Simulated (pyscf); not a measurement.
7 gas-phase steps of one pattern: four-centre exchange on the singlet surface, Cl–H + H–Si or F–H + H–Si or H–I + H–Si broken and Cl–Si + H–H or F–Si + H–H or H–H + I–Si formed. Structures and frequencies: ωB97X-D3(BJ)/def2-SVP in PySCF. Electronic energies in eV, from the separated reactants; ΔE‡ at ωB97M-D3(BJ)/def2-TZVP, beside the barrier at r²SCAN/def2-TZVP on the same structures. Rows were drawn at random from the steps of this pattern with a verified saddle, stable references and no exit in the data more than 5 kcal/mol lower.

```csv
row,step,ΔE‡(r²SCAN),ΔE‡
1,H₃Si–SiH(SiH₃)–SiH₃ + HF -> F–SiH₂–SiH(SiH₃)–SiH₃ + H₂,1.16,1.31
2,F–SiH₂–O–SiH₃ + HCl → F–SiH(Cl)–O–SiH₃ + H₂,1.07,1.28
3,H₂C=CH–SiH₃ + HCl → H₂C=CH–SiH₂–Cl + H₂,1.27,?
4,H₂N–SiH₂–NH₂ + HI → H₂N–SiH(NH₂)–I + H₂,0.73,0.91
5,HO–Si(SiH₃)(SiH₃)–SiH₃ + HCl → HO–Si(SiH₃)(SiH₃)–SiH₂–Cl + H₂,1.09,1.14
6,H₃Si–SiH(SiH₃)–SiH₃ + HCl → H₃Si–SiH(SiH₃)–SiH₂–Cl + H₂,1.26,1.33
7,H₃Si–SiH₂–SiH₂–SiH₃ + HCl -> H₃Si–SiH₂–SiH(SiH₃)–Cl + H₂,1.22,1.30
```

Fit ΔE‡ = a + b·ΔE‡(r²SCAN) to the other rows and predict row 3.

Over the 6 complete rows the means are +1.09 (ΔE‡(r²SCAN)) and 1.21 (ΔE‡); least squares gives b = 0.81 and a = 0.33 eV, with residuals of 0.05 eV (root mean square; largest 0.08, row 2). For row 3: 0.33 + 0.81 × (+1.27) = 1.36 eV, an extrapolation. The computed barrier is 1.47 eV, 0.11 over the line. The line follows the complete rows closely. Each barrier is that of the saddle found. Elements past Kr carry the def2 core potentials, without spin-orbit coupling.
